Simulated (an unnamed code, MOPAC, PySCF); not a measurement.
Pair of molecules: AsH3 (SMILES [AsH3]) (first 4 atoms) with C3H8 (SMILES CCC); geometry from B3LYP-D3(BJ)/def2-TZVP, rigid monomers moved along the line of their centres of mass till As1···C6 is 3.37 Å.
(charge 0, multiplicity 1):
```xyz
15

As    -0.33782    -0.14149    -0.37312
H      0.04430     0.01413    -1.84203
H      0.72880    -1.20704    -0.14916
H      0.60854     0.97519     0.05119
C      0.61996    -0.84258     4.29238
C      0.13062    -0.28404     2.95893
C     -0.71445     0.97639     3.11902
H      1.22227    -1.74244     4.15395
H      1.23233    -0.10937     4.82322
H     -0.22084    -1.10012     4.94125
H     -0.45267    -1.04828     2.43670
H      0.99147    -0.06701     2.31949
H     -1.06205     1.35176     2.15501
H     -1.59470     0.78107     3.73641
H     -0.14306     1.77268     3.60248
```

Counterpoise-corrected where a basis set is named; no monomer relaxation.

Cores are frozen in the correlated methods. Filled d and f shells under p-block atoms count as core. Rows in 6-31G* carry no dispersion term and start afresh at each structure (6-31G* with six Cartesian d functions); the Pople sets are all-electron and without relativity. The state reached by AM1 isn't checked.

Run with the unnamed code with Gaussian orbitals; MOPAC for AM1 (differences of heats of formation); PySCF for 6-31G* rows, the dispersion terms.

```json
[
 {"level": "AM1", "interaction energy (meV)": "31.2"},
 {"level": "HF/6-31G*", "interaction energy (meV)": "159.7"},
 {"level": "r2SCAN/def2-TZVPPD", "interaction energy (meV)": "18.2"},
 {"level": "B3LYP/def2-TZVPPD", "interaction energy (meV)": "107.9"},
 {"level": "B3LYP-D4/def2-TZVPPD", "interaction energy (meV)": "-15.8"},
 {"level": "PBE0/def2-TZVPPD", "interaction energy (meV)": "49.6"},
 {"level": "PBE0-D3(BJ)/def2-TZVPPD", "interaction energy (meV)": "-27.3"},
 {"level": "MP2/aug-cc-pVDZ", "interaction energy (meV)": "1.8"},
 {"level": "CCSD(T)/aug-cc-pVDZ", "interaction energy (meV)": "[?]"}
]
```

Question: Complete the blanks.

Answer: 
- CCSD(T)/aug-cc-pVDZ, interaction energy (meV): 11.2
